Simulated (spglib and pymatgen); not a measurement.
Input:

```xyz
5
Lattice="2.7265 -1.5867 0.0000 2.7265 1.5867 0.0000 -0.3056 0.0000 4.6086" Properties=species:S:1:pos:R:3 pbc="T T T"
Ni     0.0000     0.0000     0.0000
H      3.6439     0.0000     1.9908
H      1.5035     0.0000     2.6178
O      3.6441     0.0000     1.0194
O      1.5033     0.0000     3.5893
```

Q: Find the space group, the conventional cell and the occupied Wyckoff positions.

A: Monoclinic, point group 2/m, Pearson symbol mS10; the primitive cell holds 5 atoms. Sites, in one of the equivalent choices of origin:

Space group C2/m (No. 12); a = 5.4530 Å, b = 3.1734 Å, c = 4.6188 Å, α = γ = 90.00°, β = 93.79°

| atom | site | symmetry | x | y | z |
|---|---|---|---|---|---|
| Ni | 2a | 2/m | 0.0000 | 0.0000 | 0.0000 |
| H | 4i | m | 0.3075 | 0.0000 | 0.5680 |
| O | 4i | m | 0.1807 | 0.5000 | 0.2212 |

Structure: Materials Project mp-1180084, relaxed with DFT. By spglib and pymatgen, symprec 0.01 Å.
